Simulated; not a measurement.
Reaction (SMILES): NC1CCCCC1 -> N[C]1CCCCC1 + H atom (the C-H bond at the site shown breaks; other sites are not compared here)
Structures are relaxed separately at B3LYP-D3(BJ)/def2-TZVP, one conformer each, not searched for the lowest.

Property: bond dissociation energy (electronic energy difference), in kcal/mol. Cores are frozen in the correlated levels unless marked. Open shells are spin-unrestricted. No spin-orbit coupling. No relativistic terms. CBS(X,Y): correlation extrapolated as X^-3; Hartree-Fock from the larger set. [CCSD(T)-MP2]/basis is that difference in the basis named.

| level | program | bond dissociation energy (kcal/mol) |
|---|---|---|
| LC-wPBE-D4/def2-TZVPD | unnamed code + dftd4 | 93.1 |
| LC-wPBE/def2-TZVPD | unnamed code | 92.5 |

Task: What does RI-MP2/CBS(cc-pVTZ,cc-pVQZ)+[CCSD(T)-MP2]/cc-pVTZ give?

Result: 99.2 kcal/mol
